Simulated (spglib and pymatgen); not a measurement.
Given:

```
Tb(SiPt)2
1.0
   -2.08164     2.08164     4.93485
    2.08164    -2.08164     4.93485
    2.08164     2.08164    -4.93485
Tb Si Pt
1 2 2
Direct
  0.00000   0.00000   0.00000
  0.38222   0.38222   0.00000
  0.61778   0.61778   0.00000
  0.25000   0.75000   0.50000
  0.75000   0.25000   0.50000
```

### Question
What is the symmetry of this crystal? Give space group, standard cell and sites.

### Answer
Tetragonal, point group 4/mmm, Pearson symbol tI10; the primitive cell holds 5 atoms. Sites, in one of the equivalent choices of origin:

Space group I4/mmm (No. 139); a = 4.163 Å, b = 4.163 Å, c = 9.870 Å, α = 90.00°, β = 90.00°, γ = 90.00°

```tsv
atom	site	symmetry	x	y	z
Tb	2a	4/mmm	0.0000	0.0000	0.0000
Si	4e	4mm	0.0000	0.0000	0.3822
Pt	4d	-4m2	0.0000	0.5000	0.2500
```

Structure: Materials Project mp-569737, relaxed with DFT. (spglib and pymatgen; tolerance 0.01 Å.)
